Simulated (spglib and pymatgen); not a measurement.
Total pair distribution g(r) of the ideal crystal, all pairs weighted alike, broadened by a Gaussian of σ = 0.08 Å:

| r (Å) | g(r) |
|---|---|
| 0.7 | 0.00 |
| 0.8 | 0.03 |
| 0.9 | 0.60 |
| 1.0 | 2.56 |
| 1.1 | 2.32 |
| 1.2 | 0.45 |
| 1.3 | 0.14 |
| 1.4 | 0.90 |
| 1.5 | 1.50 |
| 1.6 | 1.18 |
| 1.7 | 1.93 |
| 1.8 | 1.42 |
| 1.9 | 0.29 |
| 2.0 | 0.01 |
| 2.1 | 0.00 |
| 2.2 | 0.08 |
| 2.3 | 0.46 |
| 2.4 | 0.63 |
| 2.5 | 0.59 |
| 2.6 | 0.59 |
| 2.7 | 1.09 |
| 2.8 | 1.81 |
| 2.9 | 1.24 |
| 3.0 | 0.75 |
| 3.1 | 0.73 |
| 3.2 | 0.64 |
| 3.3 | 0.79 |
| 3.4 | 0.92 |
| 3.5 | 0.90 |
| 3.6 | 1.31 |
| 3.7 | 1.44 |
| 3.8 | 0.99 |
| 3.9 | 0.86 |
| 4.0 | 0.72 |
| 4.1 | 0.86 |
| 4.2 | 1.20 |
| 4.3 | 1.40 |
| 4.4 | 1.35 |
| 4.5 | 1.81 |
| 4.6 | 1.93 |
| 4.7 | 1.06 |
| 4.8 | 0.50 |
| 4.9 | 0.63 |
| 5.0 | 0.90 |
| 5.1 | 0.92 |
| 5.2 | 0.75 |
| 5.3 | 0.57 |
| 5.4 | 0.71 |
| 5.5 | 0.83 |
| 5.6 | 0.89 |
| 5.7 | 0.75 |
| 5.8 | 0.95 |
| 5.9 | 0.92 |
| 6.0 | 0.72 |

Problem. To which candidate does the pair distribution belong?
A) CsAsH2O4, Fdd2 (No. 43), a = 11.2595 Å, b = 11.7106 Å, c = 7.9970 Å, α = β = γ = 90.00°
B) CsPH2O4, P2₁/m (No. 11), a = 4.9490 Å, b = 6.5894 Å, c = 8.0390 Å, α = γ = 90.00°, β = 107.82°
C) Cs3H(SeO4)2, C2/m (No. 12), a = 11.0885 Å, b = 6.5125 Å, c = 8.6807 Å, α = γ = 90.00°, β = 111.82°
D) Cs2VHO4, Cmc2₁ (No. 36), a = 5.4959 Å, b = 12.8072 Å, c = 9.0475 Å, α = β = γ = 90.00°

Solution. A, CsAsH2O4, Fdd2 (No. 43), a = 11.2595 Å, b = 11.7106 Å, c = 7.9970 Å, α = β = γ = 90.00°

Other candidates: CsPH2O4, DFT-relaxed, Materials Project mp-1188838; Cs2VHO4, DFT-relaxed, Materials Project mp-1096946; Cs3H(SeO4)2, DFT-relaxed, Materials Project mp-23980.

Structure: Materials Project mp-1185571, relaxed with DFT. Analysis: spglib and pymatgen, 0.01 Å.
